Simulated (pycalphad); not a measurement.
All values are pycalphad results on the COST 507 light-alloy database (1999) (1 atm), not direct measurements. The data set is of 1999 and partly superseded. Phase fractions are per mole of atoms.

Question: Give the equilibrium state of Al-8.565Mg-9.64Mn (wt.%) at 727 °C.

Answer: 
```
T = 1000.00 K, P = 101325 Pa, N = 1 mol of atoms
G = -49458 J/mol, H = 23784 J/mol, S = 73.24 J/(mol K)  (SER reference)
chemical potentials (J/mol): Al -44066, Mg -66307, Mn -108780
phase             fraction      x(Al)      x(Mg)      x(Mn)
LIQUID              0.8181     0.8632     0.1210     0.0158
AL4MN               0.1819     0.8000       none     0.2000
```

Question: Give the equilibrium state of Al-8.565Mg-9.64Mn (wt.%) at 577 °C.

Answer: LIQUID, fraction 0.542, with 15.6 Mg, 0.18 Mn wt.%; AL6MN, fraction 0.340, with no Mg, 25.3 Mn wt.%; FCC_A1, fraction 0.118, with 5.1 Mg, 0.42 Mn wt.%.

Database names, with the compositions (at.%) that they take in these runs: AL4MN: Al 80 Mn 20; AL6MN: Al 86 Mn 14. FCC_A1 is fcc. An entry "none" or "no" means that the model of the phase leaves that element out.
